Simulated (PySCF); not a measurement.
Gas-phase reaction: 4 SiO(OH)₂ ⇌ 2 SiH₄ + 5 O₂ + 2 SiO

Computed with PySCF (xtb for GFN2) and rigid-rotor harmonic-oscillator thermochemistry at 1 bar. † marks an energy on the PBE0/def2-TZVP geometry and frequencies; other levels use their own. MP2 and CCSD(T) freeze the core. Open shells (unrestricted): O₂ (multiplicity 3); the rest are closed-shell singlets. GFN2 has no spin-polarisation term. SiO(OH)₂: computed as isolated molecules; such fragments, hydroxides, amides, oligomers or adducts are transient or little studied in the gas. MP2 isn't extrapolated to the basis-set limit; its ΔH°(298 K) is 2728.4 kJ in def2-SVP and 3197.6 kJ in def2-TZVPP. CCSD(T) isn't extrapolated to the basis-set limit; its ΔH°(298 K) is 2554.3 kJ in def2-SVP and 3001.1 kJ in def2-TZVPP. The harmonic model lacks anharmonicity and excited electronic states, which grow with temperature; levels with a mode under 35 cm⁻¹ are left out. Internal rotation in SiO(OH)₂ is treated as a harmonic vibration of one conformer, which makes the entropy rough. Warning, large T1 diagnostic: SiO (CCSD(T)/def2-SVP†).

ΔH° and ΔS° at 298 K: BLYP/def2-TZVP† 2701 kJ, 690 J/K; CCSD(T)/def2-SVP† 2554 kJ, 690 J/K; GFN2-xTB 4342 kJ, 683 J/K; MP2/def2-SVP† 2728 kJ, 690 J/K; PBE0/def2-QZVP† 2916 kJ, 690 J/K.

Task: With the heat capacities included, give log10 K (1 bar) at 800, 1000, 1200, 1800, 2000 K from BLYP/def2-TZVP†, CCSD(T)/def2-SVP†, GFN2-xTB, MP2/def2-SVP†, PBE0/def2-QZVP†.

Result: 
| T (K) | BLYP/def2-TZVP† | CCSD(T)/def2-SVP† | GFN2-xTB | MP2/def2-SVP† | PBE0/def2-QZVP† |
|---|---|---|---|---|---|
| 800 | -140.8 | -131.2 | -248.2 | -142.6 | -154.9 |
| 1000 | -105.8 | -98.2 | -191.8 | -107.3 | -117.1 |
| 1200 | -82.5 | -76.2 | -154.2 | -83.7 | -91.9 |
| 1800 | -43.9 | -39.7 | -91.7 | -44.7 | -50.2 |
| 2000 | -36.3 | -32.4 | -79.3 | -37.0 | -41.9 |
